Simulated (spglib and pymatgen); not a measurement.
MoP2O7 in P2₁/c

Space group P2₁/c (No. 14); a = 7.2034 Å, b = 8.3192 Å, c = 9.5343 Å, α = γ = 90.00°, β = 109.73°

```csv
atom,site,symmetry,x,y,z
Mo,4e,1,0.7248,0.4941,0.2521
P,4e,1,0.3239,0.2973,0.0502
P,4e,1,0.9250,0.2389,0.0540
O,4e,1,0.8007,0.3531,0.1040
O,4e,1,0.1855,0.8172,0.1039
O,4e,1,0.4535,0.4149,0.1641
O,4e,1,0.0065,0.0978,0.1585
O,4e,1,0.1070,0.3423,0.0448
O,4e,1,0.3338,0.1765,0.3953
O,4e,1,0.3628,0.1246,0.0981
```

How many optical modes are there at Γ, of which symmetry, and which show in IR and Raman spectra?

Point group 2/m, 40 atoms in the primitive cell, 120 modes. Γ = 30Ag + 30Bg + 30Au + 30Bu. Acoustic: Au + 2Bu. IR active: 29Au + 28Bu. Raman active: 30Ag + 30Bg. Silent: none. (Labels as in phonopy's character tables, standard setting.)

Can this crystal be polar, piezoelectric or chiral, and how many independent tensor components has it?


| Quantity | Result |
|---|---|
| Point group | 2/m |
| Centre of inversion | yes |
| Chiral (Sohncke) group | no |
| Spontaneous polarisation | forbidden |
| Dielectric tensor | 4 independent; non-zero ε11, ε22, ε33, ε13 |
| Piezoelectric tensor | all zero |
| Elastic tensor | 13 independent; non-zero C11, C12, C13, C15, C22, C23, C25, C33, C35, C44, C46, C55, C66 |

(Cartesian frame: b along y, a along x; Voigt indices.)

Coordinates from mp-26616 of the Materials Project (computed, not measured). (spglib and pymatgen; tolerance 0.01 Å.)
